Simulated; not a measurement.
A set of related cells and their size of the site moment on Fe.

Cell A: Fe (bcc, Im-3m), 1 atom in the cell; spin state with PBE: net moment 2.1 μB a cell, k-point mesh 30×30×30 on the run's own vectors.
```xyz
1
Lattice="-1.4033 1.4033 1.4033 1.4033 -1.4033 1.4033 1.4033 1.4033 -1.4033" Properties=species:S:1:pos:R:3 pbc="T T T"
Fe     0.0000     0.0000     0.0000
```

Cell B: Fe(HO)2 (P-3m1), 5 atoms in the cell; this is a cell whose start was taken from, or built on, an entry of a structure database, and that this text hasn't matched to a measured one; spin state with PBE: net moment 4.0 μB a cell, k-point mesh 12×12×8 on the run's own vectors.
```yaml
crystal:
  lattice:
    - [3.19230, 0.00000, 0.00000]
    - [-1.59615, 2.76462, 0.00000]
    - [0.00000, 0.00000, 4.56756]
  atoms:
    - { symbol: Fe, position: [0.00000, 0.00000, 0.00000] }
    - { symbol: H, position: [0.33333, 0.66667, 0.55178] }
    - { symbol: H, position: [0.66667, 0.33333, 0.44822] }
    - { symbol: O, position: [0.33333, 0.66667, 0.76480] }
    - { symbol: O, position: [0.66667, 0.33333, 0.23520] }
```

Plane-wave PAW calculations with the program, its default PAW set, cutoff 420 eV. The structures are at rest with PBE+D3(BJ); other levels are single points on them. Neutral cells; Fermi-Dirac smearing of at most 0.10 eV in the solids, energies taken to zero width. The lattices are those relaxed with PBE+D3(BJ), so at other levels the solids can be strained. The structures are the rest points that the relaxations reached, not proven lowest. The d electrons get no Hubbard U. Spin states are those reached from the starting moments, not proven ground states. A dispersion term ran beside these levels; it doesn't touch the electrons. Spin density integrated in a sphere around each atom; mean over the atoms, with the range where they differ.

Values (μB):

```csv
cell,PBE
A,2.16
B,3.43
```

With PBE the value of B exceeds that of A by 1.27 μB.
